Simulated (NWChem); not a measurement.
System: C$_{4}$H$_{9}$NSi; SMILES C(/[SiH3])=N\C1CC1

```xyz
15

Si     0.0051     2.6097    -0.1870
C     -0.0222     0.8924     0.5947
N      0.0041    -0.1493    -0.1380
C     -0.0167    -1.4240     0.4619
C     -0.7335    -2.5149    -0.2949
C      0.7544    -2.5138    -0.2413
H     -1.2173     3.3709     0.2225
H      1.1941     3.3722     0.3093
H      0.0587     2.4923    -1.6714
H     -0.0617     0.8005     1.7048
H     -0.0563    -1.4607     1.5626
H     -1.2112    -2.2104    -1.2288
H     -1.2863    -3.2510     0.2941
H      1.2977    -2.2085    -1.1383
H      1.2644    -3.2491     0.3861
```
Atoms are numbered in this order, from 1.

Results from NWChem. Pople sets run with spherical d functions. All runs use the structure optimised with PBE0/def2-SVP. Absolute isotropic GIAO shieldings of the H sites, static isolated molecule, three-fold rotors averaged.

```
row              σ, Hartree-Fock/6-31G* (ppm)  σ, PBE/pcSseg-1 (ppm)
---------------  ----------------------------  ---------------------
H10                                     24.18                  22.55
H7 (rotor mean)                         28.19               withheld
H11                                     29.97                  28.74
H12                                     31.42                  30.02
H13                                     31.63                  30.13
```

Problem. Fit a straight line of the last column on the one before it, predict the withheld value, and compare with the run.

Solution. 
1. Means of the 4 shown rows: x = 29.300, y = 27.860. Slope Σ(x − x̄)(y − ȳ)/Σ(x − x̄)² = 37.65/36.59 = 1.029; intercept -2.290.
2. The shown rows scatter about the line by 0.117 (root mean square); the largest residual is +0.19, at H11.
3. At x = 28.19 (H7 (rotor mean); inside the shown range) the line gives 26.72.
4. The run gives 26.95, +0.23 from the line, 2.0 times the scatter.
